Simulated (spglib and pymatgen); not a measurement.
# Er₃GaCoS₇ in P6₃

Space group P6₃ (No. 173); a = b = 9.478 Å, c = 6.121 Å, α = β = 90.00°, γ = 120.00°

| atom | site | symmetry | x | y | z |
|---|---|---|---|---|---|
| Er | 6c | 1 | 0.3735 | 0.2184 | 0.1775 |
| Ga | 2b | 3.. | 0.3333 | 0.6667 | 0.1056 |
| Co | 2a | 3.. | 0.0000 | 0.0000 | 0.0110 |
| S | 6c | 1 | 0.5183 | 0.0843 | 0.4455 |
| S | 2b | 3.. | 0.3333 | 0.6667 | 0.4738 |
| S | 6c | 1 | 0.0973 | 0.2256 | 0.2681 |

Question: List all atoms of the conventional cell.

Answer: 24 atoms, in fractional coordinates:

```csv
atom,x,y,z
Er,0.1551,0.3735,0.6775
Er,0.2184,0.8449,0.6775
Er,0.3735,0.2184,0.1775
Er,0.6265,0.7816,0.6775
Er,0.7816,0.1551,0.1775
Er,0.8449,0.6265,0.1775
Ga,0.3333,0.6667,0.1056
Ga,0.6667,0.3333,0.6056
Co,0.0000,0.0000,0.0110
Co,0.0000,0.0000,0.5110
S,0.0843,0.5660,0.9455
S,0.4340,0.5183,0.9455
S,0.4817,0.9157,0.9455
S,0.5183,0.0843,0.4455
S,0.5660,0.4817,0.4455
S,0.9157,0.4340,0.4455
S,0.3333,0.6667,0.4738
S,0.6667,0.3333,0.9738
S,0.0973,0.2256,0.2681
S,0.1283,0.9027,0.2681
S,0.2256,0.1283,0.7681
S,0.7744,0.8717,0.2681
S,0.8717,0.0973,0.7681
S,0.9027,0.7744,0.7681
```

Structure: Materials Project mp-1191530, relaxed with DFT. Worked out with spglib and pymatgen to 0.01 Å.
